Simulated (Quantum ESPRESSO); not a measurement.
Quantum ESPRESSO run on LiSnAu (P6_3/mmc, 6 atoms in the cell): self-consistent single point

Level of theory: LDA (PZ), GBRV 1.5 ultrasoft (LDA) pseudopotentials (plane waves; Quantum ESPRESSO).

Input:

```fortran
&CONTROL
   calculation = 'scf',
   prefix = 'pwscf',
   outdir = './work',
   pseudo_dir = './',
   tprnfor = .true.,
   tstress = .true.,
/
&SYSTEM
   ibrav = 4,
   celldm(1) = 8.6657113157,
   celldm(3) = 1.288221413548,
   nat = 6,
   ntyp = 3,
   ecutwfc = 40,
   ecutrho = 320,
   occupations = 'smearing',
   smearing = 'methfessel-paxton',
   degauss = 0.019992,
/
&ELECTRONS
   conv_thr = 1.0d-9,
/
ATOMIC_SPECIES
Li     6.9400  li_lda_v1.4.uspp.F.UPF
Sn   118.7100  sn_lda_v1.4.uspp.F.UPF
Au   196.9666  au_lda_v1.uspp.F.UPF
ATOMIC_POSITIONS {angstrom}
Li    0.0000000000    0.0000000000    0.0000000000
Li    0.0000000000    0.0000000000    2.9536965000
Sn    2.2928484723    1.3237766827    1.4768482500
Sn    0.0000000000    2.6475533653    4.4305447500
Au    0.0000000000    2.6475533653    1.4768482500
Au    2.2928484723    1.3237766827    4.4305447500
K_POINTS {automatic}
10 10 7  0 0 0
```

Output (repeated stretches shortened):

```
     G-vector sticks info
     --------------------
     sticks:   dense  smooth     PW     G-vecs:    dense   smooth      PW
     Sum        1651     835    241                70329    24891    3925

     bravais-lattice index     =            4
     lattice parameter (alat)  =       8.6657  a.u.
     unit-cell volume          =     725.9953 (a.u.)^3
     number of atoms/cell      =            6
     number of atomic types    =            3
     number of electrons       =        56.00
     number of Kohn-Sham states=           34
     kinetic-energy cutoff     =      40.0000  Ry
     charge density cutoff     =     320.0000  Ry
     scf convergence threshold =      1.0E-09
     mixing beta               =       0.7000
     number of iterations used =            8  plain     mixing
     Exchange-correlation= SLA  PZ   NOGX NOGC
                           (   1   1   0   0   0   0   0)

     crystal axes: (cart. coord. in units of alat)
               a(1) = (   1.000000   0.000000   0.000000 )
               a(2) = (  -0.500000   0.866025   0.000000 )
               a(3) = (   0.000000   0.000000   1.288221 )

     reciprocal axes: (cart. coord. in units 2 pi/alat)
               b(1) = (  1.000000  0.577350 -0.000000 )
               b(2) = (  0.000000  1.154701  0.000000 )
               b(3) = (  0.000000 -0.000000  0.776264 )

     ./li_lda_v1.4.uspp.F.UPF
     Pseudo is Ultrasoft, Zval =  3.0
     Using radial grid of  751 points,  5 beta functions with:
     Q(r) pseudized with 10 coefficients,  rinner =    1.150   1.150   1.150

     ./sn_lda_v1.4.uspp.F.UPF
     Pseudo is Ultrasoft + core correction, Zval = 14.0
     Using radial grid of  891 points,  6 beta functions with:
     Q(r) pseudized with  8 coefficients,  rinner =    1.350   1.350   1.350
                                                       1.350   1.350

     ./au_lda_v1.uspp.F.UPF
     Pseudo is Ultrasoft + core correction, Zval = 11.0
     Using radial grid of  985 points,  7 beta functions with:
     Q(r) pseudized with  6 coefficients,  rinner =    1.900   1.900   1.900
                                                       1.900   1.900   1.900
                                                       1.900

     atomic species   valence    mass     pseudopotential
     Li                3.00     6.94000     Li( 1.00)
     Sn               14.00   118.71000     Sn( 1.00)
     Au               11.00   196.96660     Au( 1.00)

     24 Sym. Ops., with inversion, found (12 have fractional translation)

   Cartesian axes

     site n.     atom                  positions (alat units)
         1        Li     tau(   1) = (   0.0000000   0.0000000   0.0000000  )
         2        Li     tau(   2) = (   0.0000000   0.0000000   0.6441107  )
         3        Sn     tau(   3) = (   0.5000000   0.2886751   0.3220554  )
         4        Sn     tau(   4) = (   0.0000000   0.5773503   0.9661661  )
         5        Au     tau(   5) = (   0.0000000   0.5773503   0.3220554  )
         6        Au     tau(   6) = (   0.5000000   0.2886751   0.9661661  )

     number of k points=    56  Methfessel-Paxton smearing, width (Ry)=  0.0200
                       cart. coord. in units 2pi/alat
        k(    1) = (   0.0000000   0.0000000   0.0000000), wk =   0.0028571
        k(    2) = (   0.0000000   0.0000000   0.1108949), wk =   0.0057143
        k(    3) = (   0.0000000   0.0000000   0.2217897), wk =   0.0057143
   [... 53 lines left out ...]

     Dense  grid:    70329 G-vectors     FFT dimensions: (  50,  50,  64)

     Smooth grid:    24891 G-vectors     FFT dimensions: (  36,  36,  48)

     Initial potential from superposition of free atoms

     starting charge      53.0982, renormalised to      56.0000

     Self-consistent Calculation

     iteration #  1     ecut=    40.00 Ry     beta= 0.70
     Davidson diagonalization with overlap
     ethr =  1.00E-02,  avg # of iterations =  2.4

     total energy              =    -574.42603508 Ry
     estimated scf accuracy    <       4.14273807 Ry

     iteration #  2     ecut=    40.00 Ry     beta= 0.70
     Davidson diagonalization with overlap
     ethr =  7.40E-03,  avg # of iterations =  3.0

     total energy              =    -575.74785763 Ry
     estimated scf accuracy    <       3.81014666 Ry

     iteration #  3     ecut=    40.00 Ry     beta= 0.70
     Davidson diagonalization with overlap
     ethr =  6.80E-03,  avg # of iterations =  2.0

     total energy              =    -576.39081518 Ry
     estimated scf accuracy    <       0.05945676 Ry

   [... 5 blocks of this kind left out ...]

     iteration #  9     ecut=    40.00 Ry     beta= 0.70
     Davidson diagonalization with overlap
     ethr =  3.47E-10,  avg # of iterations =  5.9

     total energy              =    -576.41868573 Ry
     estimated scf accuracy    <       0.00000002 Ry

     iteration # 10     ecut=    40.00 Ry     beta= 0.70
     Davidson diagonalization with overlap
     ethr =  2.72E-11,  avg # of iterations =  4.6

     End of self-consistent calculation

          k = 0.0000 0.0000 0.0000 (  3101 PWs)   bands (ev):

   -34.4162 -34.4059 -10.2868 -10.2798 -10.2363 -10.2363 -10.2014 -10.2014
   -10.2010 -10.2010 -10.2006 -10.2006   0.4484   2.4669   5.3180   5.3180
     5.3965   5.3965   6.1044   6.1044   6.2637   6.5289   6.5289   7.0298
     7.7400  11.4081  11.5923  11.5923  13.4641  13.6338  13.6338  14.6016
    14.6016  14.6632

          k = 0.0000 0.0000 0.1109 (  3119 PWs)   bands (ev):

   -34.4157 -34.4064 -10.2852 -10.2788 -10.2353 -10.2353 -10.2071 -10.2071
   -10.2005 -10.2005 -10.1961 -10.1961   0.5370   2.3828   5.2981   5.2981
     5.3722   5.3722   6.1474   6.1474   6.1761   6.3007   6.5265   6.5265
     8.7884  11.4279  11.7061  11.7061  12.9381  13.7073  13.7073  14.3787
    14.3787  15.1557

   [... 54 blocks of this kind left out ...]

     the Fermi energy is    11.3039 ev

!    total energy              =    -576.41868574 Ry
     estimated scf accuracy    <          1.2E-10 Ry
     smearing contrib. (-TS)   =       0.00014947 Ry
     internal energy E=F+TS    =    -576.41883521 Ry

     The total energy is F=E-TS. E is the sum of the following terms:
     one-electron contribution =    -131.75852529 Ry
     hartree contribution      =     109.96101940 Ry
     xc contribution           =    -215.69942665 Ry
     ewald contribution        =    -338.92190266 Ry

     convergence has been achieved in  10 iterations

     Forces acting on atoms (cartesian axes, Ry/au):

     atom    1 type  1   force =     0.00000000   -0.00000000   -0.00000000
   [... zero for the other atoms too ...]

     Total force =     0.000000     Total SCF correction =     0.000000

          total   stress  (Ry/bohr**3)                   (kbar)     P=       18.44
   0.00018648   0.00000000   0.00000000           27.43        0.00        0.00
   0.00000000   0.00018648   0.00000000            0.00       27.43        0.00
   0.00000000   0.00000000   0.00000319            0.00        0.00        0.47

   JOB DONE.
```

The run converged in 10 iterations.

The starting cell comes from a database of computed structures (which also holds hypothetical and non-ambient phases and stackings), without a prior relaxation at this level. Its lattice was rescaled by a random factor within 2.5 % of one.

Cost on one core of a shared machine: roughly 4 min.
